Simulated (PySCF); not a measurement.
BrGeH3Zn. Atoms are numbered in the order given.

```xyz
6

Zn     0.0000     0.0000    -0.0610
Br     0.0000     0.0000    -2.3166
Ge     0.0000     0.0000     2.3210
H     -1.2443     0.7184     2.8789
H      0.0000    -1.4368     2.8789
H      1.2443     0.7184     2.8789
```
Charge 0, spin multiplicity 1.

Geometry: PBE0-D3(BJ)/def2-SVP.

The numbers are results of PBE0-D3(BJ)/def2-SVP (PySCF), not measurements.

Frequencies are harmonic and unscaled.

Modes within 1.5 cm⁻¹ of each other (mostly degenerate sets) share a row, with their intensities summed.

```csv
mode,ν (cm⁻¹),IR (km/mol),moving atoms (share of kinetic energy)
1–2,68,10.2,"Zn 68 %, Br 16 %, Ge 12 %"
3,188,4.7,"Ge 55 %, Br 42 %"
4,355,37.4,"Zn 69 %, Br 22 %, Ge 8 %"
5–6,417,6.7,H 93 %
7,787,248.4,H 97 %
8–9,887,61.6,H 99 %
10,2140,76.2,H 100 %
11–12,2148,214.5,H 98 %
```
